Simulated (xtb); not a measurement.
C2HF4, SMILES F[C](F)C(F)F (connectivity only; charge and spin as stated), charge +1, multiplicity 1. All values are semi-empirical tight-binding results from xtb (GFN2-xTB unless named), good for trends rather than for accurate numbers. Geometry: GFN2-xTB. The multiplicity is an assumed one; other spin states were not compared. The isomer is the one that the SMILES or the coordinates give; other isomers of the formula were not compared. One conformer was computed; it need not be the lowest.

Optimised geometry:

```xyz
7

F      1.4060    -0.0348     1.0620
C      0.7358    -0.0121     0.0000
F      1.4060    -0.0348    -1.0620
C     -0.7423     0.2770     0.0000
F     -1.3616    -0.1327     1.0897
F     -1.3616    -0.1327    -1.0897
H     -0.7611     1.4251     0.0000
```
Charge +1, spin multiplicity 1.

* **point group as xtb finds it**: Cs
* **orbital gap**: 2.05 eV
* **zero-point energy**: 18.5 kcal/mol
* **G − E(el) at 298.15 K (modified RRHO)**: -0.3 kcal/mol
* **static polarisability (D4 model)**: 29.6 bohr³
* **solvation energy, GFN2-xTB/ALPB(water)**: -67.3 kcal/mol
* **solvation energy, GFN2-xTB/ALPB(ether)**: -51.7 kcal/mol

Question: Give the IR lines (harmonic; lines under 4 % of the strongest left out, lines within 3 cm⁻¹ merged). (An estimate is asked for; the answer gives what the named calculation found.)

Answer: ν (cm⁻¹): 275 (w), 391 (w), 512 (w), 762 (w), 1102 (s), 1157 (m), 1367 (vs), 1465 (vs), 2425 (s) (against the strongest line: vs over 80 %, s over 45 %, m over 15 %, w over 4 %, vw less)

Computed atomic charges and the Wiberg bond orders between heavy atoms:
charges (e) F1 0.09, C2 0.42, F3 0.09, C4 0.31, F5 -0.08, F6 -0.08, H7 0.26. Bond orders F1–C2 1.30, C2–F3 1.30, C2–C4 1.01, C4–F5 1.02, C4–F6 1.02.
